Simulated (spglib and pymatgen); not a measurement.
Simulated powder pattern, Cu Kα, λ = 1.54184 Å (kinematic, ideal powder, no thermal factors, no anomalous dispersion; the 14 strongest lines at most, above 1 %, up to 2θ = 90°):

```csv
2θ (°),I/Imax (%)
26.24,68
30.39,100
43.51,72
51.52,34
53.99,25
63.22,12
69.67,14
71.75,32
79.87,24
85.83,11
```

Problem. Pick the candidate that matches the pattern.
A. LaS2, P2₁/c (No. 14), a = 8.2116 Å, b = 4.1438 Å, c = 8.2176 Å, α = γ = 90.00°, β = 90.06°
B. LaS, Fm-3m (No. 225), a = b = c = 5.8832 Å, α = β = γ = 90.00°
C. BeS, F-43m (No. 216), a = b = c = 4.8703 Å, α = β = γ = 90.00°
D. MgS, Fm-3m (No. 225), a = b = c = 5.2088 Å, α = β = γ = 90.00°

Solution. B, LaS, Fm-3m (No. 225), a = b = c = 5.8832 Å, α = β = γ = 90.00°

Other candidates: MgS, DFT-relaxed, Materials Project mp-1315; LaS2, DFT-relaxed, Materials Project mp-1103658; BeS, DFT-relaxed, Materials Project mp-422.

Coordinates from mp-2350 of the Materials Project (computed, not measured). Analysis: spglib and pymatgen, 0.01 Å.
